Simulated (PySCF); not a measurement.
Gas-phase reaction: 2 B(CH₃)₃ + 3 C₄H₆ (butadiene) → 2 B + 6 C₃H₆ (propylene)

Method: PySCF energies plus ideal-gas RRHO corrections (1 bar). † marks an energy on the PBE0/def2-TZVP geometry and frequencies; other levels use their own. Open shells (unrestricted): B (multiplicity 2, electronic degeneracy 6); the rest are closed-shell singlets. Spin-orbit splitting is ignored; it lowers the true energy and changes the entropy of B. B3LYP is the form with VWN-RPA correlation. Methyl groups turn as free rotors in B(CH₃)₃. The harmonic model lacks anharmonicity and excited electronic states, which grow with temperature; levels with a mode under 35 cm⁻¹ are left out. Internal rotation in C₄H₆ (butadiene), C₃H₆ (propylene) is treated as a harmonic vibration of one conformer, which makes the entropy rough.

ΔH° and ΔS° at 298 K: B3LYP/def2-TZVP† 1160 kJ, 429 J/K; HF/def2-TZVP† 958 kJ, 429 J/K; M06-2X/def2-TZVP† 1185 kJ, 429 J/K; PBE/def2-TZVP† 1220 kJ, 429 J/K; PBE0/def2-TZVP 1206 kJ, 429 J/K; LDA/def2-TZVP† 1369 kJ, 429 J/K.

Task: With the heat capacities included, give log10 K (1 bar) at 600, 1000, 1200, 2000, 2500 K from B3LYP/def2-TZVP†, HF/def2-TZVP†, M06-2X/def2-TZVP†, PBE/def2-TZVP†, PBE0/def2-TZVP, LDA/def2-TZVP†.

Result: 
```
T (K)  B3LYP/def2-TZVP†  HF/def2-TZVP†  M06-2X/def2-TZVP†  PBE/def2-TZVP†  PBE0/def2-TZVP  LDA/def2-TZVP†
-----  ----------------  -------------  -----------------  --------------  --------------  --------------
600               -78.5          -61.0              -80.7           -83.7           -82.6           -96.7
1000              -38.1          -27.6              -39.5           -41.3           -40.6           -49.1
1200              -28.1          -19.3              -29.2           -30.7           -30.1           -37.2
2000               -7.9           -2.6               -8.6            -9.5            -9.1           -13.4
2500               -1.9            2.3               -2.4            -3.1            -2.8            -6.2
```
